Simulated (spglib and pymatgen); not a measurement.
**NdB₂Rh₂C structure problem**

A powder of NdB2Rh2C is tetragonal.

Simulated powder pattern, Ag Kα, λ = 0.560885 Å (kinematic, ideal powder, no thermal factors, no anomalous dispersion; the 18 strongest lines at most, above 1 %, up to 2θ = 30°):

```json
[
 {"2θ (°)": "6.26", "I/Imax (%)": "5.1"},
 {"2θ (°)": "8.93", "I/Imax (%)": "30"},
 {"2θ (°)": "12.54", "I/Imax (%)": "28"},
 {"2θ (°)": "12.59", "I/Imax (%)": "20"},
 {"2θ (°)": "13.40", "I/Imax (%)": "100"},
 {"2θ (°)": "16.76", "I/Imax (%)": "30"},
 {"2θ (°)": "17.81", "I/Imax (%)": "6.5"},
 {"2θ (°)": "19.02", "I/Imax (%)": "9.3"},
 {"2θ (°)": "20.99", "I/Imax (%)": "26"},
 {"2θ (°)": "21.02", "I/Imax (%)": "9.4"},
 {"2θ (°)": "22.32", "I/Imax (%)": "24"},
 {"2θ (°)": "23.61", "I/Imax (%)": "2.3"},
 {"2θ (°)": "23.79", "I/Imax (%)": "10"},
 {"2θ (°)": "24.55", "I/Imax (%)": "5.1"},
 {"2θ (°)": "25.24", "I/Imax (%)": "4.1"},
 {"2θ (°)": "26.98", "I/Imax (%)": "12"},
 {"2θ (°)": "27.40", "I/Imax (%)": "24"},
 {"2θ (°)": "29.10", "I/Imax (%)": "2.4"}
]
```

Problem. Index the lines and give the lattice centring and cell parameters.

Solution. Centring I, a = 3.8487 Å, b = 3.8487 Å, c = 10.2674 Å, α = 90.00°, β = 90.00°, γ = 90.00°. Lines: 6.26° (002), 8.93° (101), 12.54° (004), 12.59° (103), 13.40° (112), 16.76° (200), 17.81° (105), 19.02° (211), 20.99° (204), 21.02° (213), 22.32° (116), 23.61° (107), 23.79° (220), 24.55° (215), 25.24° (008), 26.98° (224), 27.40° (312), 29.10° (217). The structure behind the pattern has space group I4/mmm (No. 139); the lines alone need not fix it.

The structure is the DFT-relaxed one (GGA, GGA+U or r2SCAN) of Materials Project entry mp-569294. By spglib and pymatgen, symprec 0.01 Å.
